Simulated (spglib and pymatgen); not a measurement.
Film: Y(PdO2)2, I4₁/a, origin choice 1 (No. 88), a = b = 5.7461 Å, c = 10.0066 Å, α = β = γ = 90.00°.

Substrate: Ge, Fd-3m, origin choice 1 (No. 227), a = b = c = 5.6749 Å, α = β = γ = 90.00°; face (110).

Q: How well do low-index faces of Y(PdO2)2 match Ge (110)? Give a small common cell within about 3 % in length and 1 % in angle.

A: Several could match; the one computed here: lattice matching after Zur and McGill, cells up to 250 Å², about 3 % in length and 1 % in angle, strain as put on the film; geometry alone, chemistry at the interface ignored.

| film face | film meshes | substrate meshes | area (Å²) | side 1 (Å) | side 2 (Å) | angle (°) | strain 1 (%) | strain 2 (%) |
|---|---|---|---|---|---|---|---|---|
| (001) | 5 | 7 | 159.4 | 5.67 | 28.09 | 90.0 | -1.2 | -2.2 |
| (100) | 2 | 5 | 113.9 | 5.67 | 20.06 | 90.0 | -1.2 | +0.3 |
| (110) | none | – | – | – | – | – | – | – |
| (101) | 7 | 10 | 227.7 | 11.35 | 20.85 | 74.2 | -1.6 | -0.3 |

Ge: Coordinates from mp-32 of the Materials Project (computed, not measured).

Structure: Materials Project mp-15053, relaxed with DFT. By spglib and pymatgen, symprec 0.01 Å.
